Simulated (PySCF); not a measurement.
Gas-phase reaction: 3 SnO2 + 6 OH = 3 Sn(OH)2 + 2 O3

Method: PySCF energies plus ideal-gas RRHO corrections (1 bar). † marks an energy on the PBE0/def2-TZVP geometry and frequencies; other levels use their own. Open shells (unrestricted): OH (multiplicity 2, electronic degeneracy 4); the rest are closed-shell singlets. Spin-orbit splitting is ignored; it lowers the true energy and changes the entropy of OH. Sn: scalar-relativistic def2 core potential, no spin-orbit coupling. SnO2, Sn(OH)2: computed as isolated molecules; such fragments, hydroxides, amides, oligomers or adducts are transient or little studied in the gas. The harmonic model lacks anharmonicity and excited electronic states, which grow with temperature; levels with a mode under 35 cm⁻¹ are left out. Strong static correlation: O3. Internal rotation in Sn(OH)2 is treated as a harmonic vibration of one conformer, which makes the entropy rough.

| level | ΔE electronic, kJ | ΔH°(298 K), kJ | ΔS°(298 K), J/K | ΔG°(1800 K), kJ |
|---|---|---|---|---|
| M06-2X/def2-TZVP† | -1236 | -1190 | -512 | -262 |
| PBE/def2-SVP | -1494 | -1451 | -516 | -519 |
| PBE0/def2-QZVP† | -1214 | -1168 | -512 | -241 |
| PBE0/def2-TZVP | -1224 | -1178 | -512 | -251 |
| r2SCAN/def2-TZVP† | -1203 | -1157 | -512 | -229 |
| ωB97M-V/def2-TZVP† | -1270 | -1224 | -512 | -297 |
ΔH° is lowest at PBE/def2-SVP and highest at r2SCAN/def2-TZVP†. No reference value is set beside these.
